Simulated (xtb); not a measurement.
Al4Li, SMILES [Al]12[Al]3[Al]4[Li-]32[Al]41 (connectivity only; charge and spin as stated), charge -1, multiplicity 1. All values are semi-empirical tight-binding results from xtb (GFN2-xTB unless named), good for trends rather than for accurate numbers. Coordinates come from a GFN2-xTB optimisation.

For metal compounds this method's bond lengths and energies can be far off.

| Item | Result |
|---|---|
| point group as xtb finds it | C4v |
| orbital gap | 0.43 eV |
| zero-point energy | 3.0 kcal/mol |
| G − E(el) at 298.15 K (modified RRHO) | -16.9 kcal/mol |
